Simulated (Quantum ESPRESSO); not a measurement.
Field gradients of Cs2ScInF6 from the PAW reconstruction of the field gradient on a scalar-relativistic PBE ground state (a modified build of Quantum ESPRESSO, JTH datasets), 22.5 Ha, k-mesh 4×4×4 through Γ:

```
CELL_PARAMETERS angstrom
      0.00000     4.73976     4.73976
      4.73976     0.00000     4.73976
      4.73976     4.73976     0.00000
ATOMIC_POSITIONS crystal
  Cs 0.75000 0.75000 0.75000
  Cs 0.25000 0.25000 0.25000
  Sc 0.00000 0.00000 0.00000
  In 0.50000 0.50000 0.50000
  F  0.78405 0.21595 0.21595
  F  0.21595 0.78405 0.78405
  F  0.21595 0.78405 0.21595
  F  0.78405 0.21595 0.78405
  F  0.21595 0.21595 0.78405
  F  0.78405 0.78405 0.21595
```
The cell comes from the Materials Project (a computed structure). It is Cs2ScInF6 in Fm-3m; whether this form has been observed was not checked. Stability against distortions was not tested. The run has no spin polarisation.

Vzz is the sum of three terms, each taken along its main axis: the smooth valence density, the ions (nucleus and frozen core) with the augmentation charges of all other spheres, and the all-electron minus smooth density in the atom's own sphere. The split hangs on the datasets.  Cores are frozen. Against all-electron runs on small test molecules, this scheme's |Vzz| missed by −6 to +4 % (−29 % in KF) on F.

```
site                         smooth valence density  ions and other spheres  own sphere  Vzz (a.u.)
---------------------------  ----------------------  ----------------------  ----------  ----------
F (atoms 5, 6, 7, 8, 9, 10)                  -0.268                   0.336         [?]         [?]
```

Question: Fill in the missing entries.

Answer: 
- F (atoms 5, 6, 7, 8, 9, 10), own sphere: 0.263
- F (atoms 5, 6, 7, 8, 9, 10), Vzz (a.u.): 0.331
